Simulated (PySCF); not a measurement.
Gas-phase reaction: SnH₂ + 2 Cl₂ ⇌ SnCl₄ + 2 H

Method: PySCF energies plus ideal-gas RRHO corrections (1 bar). † marks an energy on the PBE0/def2-TZVP geometry and frequencies. MP2 freezes the core. Open shells (unrestricted): H (multiplicity 2); the rest are closed-shell singlets. B3LYP is the form with VWN-RPA correlation. Sn: scalar-relativistic def2 core potential, no spin-orbit coupling. SnH₂: computed as isolated molecules; such fragments, hydroxides, amides, oligomers or adducts are transient or little studied in the gas. MP2 isn't extrapolated to the basis-set limit.

B3LYP/def2-TZVP† gives ΔH°(298 K) = -243 kJ.

Problem. What do MP2/def2-TZVPP†, r2SCAN/def2-TZVP†, LDA/def2-TZVP† give?

Solution. MP2/def2-TZVPP†: -363 kJ; r2SCAN/def2-TZVP†: -321 kJ; LDA/def2-TZVP†: -258 kJ. For scale, ΔH°(298 K) is -243 kJ at this level, -295 kJ at ωB97M-V/def2-TZVP†, and runs from -419 to 66 kJ over the 18 levels computed.
